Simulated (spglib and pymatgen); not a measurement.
Space group Fm-3m (No. 225); a = b = c = 9.027 Å, α = β = γ = 90.00°

```tsv
atom	site	symmetry	x	y	z
Rb	8c	-43m	0.2500	0.2500	0.2500
Na	4b	m-3m	0.5000	0.5000	0.5000
Y	4a	m-3m	0.0000	0.0000	0.0000
F	24e	4m.m	0.0000	0.0000	0.2425
```

Q: What layers does a cut along (211) meet, and what is the surface unit cell?

A: Surface mesh 6.383 Å × 15.635 Å, angle 90.0°, area 99.80 Å². The stacking repeats (up to a lateral shift) every 1.843 Å. Layers (atoms within 0.1 Å grouped), per mesh:

```
layer  height (Å)        atoms  formal charge  gap to next (Å)
-----  ----------  -----------  -------------  ---------------
1            0.06  F2 Y Na Rb2             +4             0.92
2            0.98           F4             -4             0.92
```

With formal charges Rb +1, Na +1, Y +3, F -1: every repeat unit of whole layers carries a dipole, Tasker type III (polar); the ideal cut needs charge compensation.

The structure is the DFT-relaxed one (GGA, GGA+U or r2SCAN) of Materials Project entry mp-13926. By spglib and pymatgen, symprec 0.01 Å.
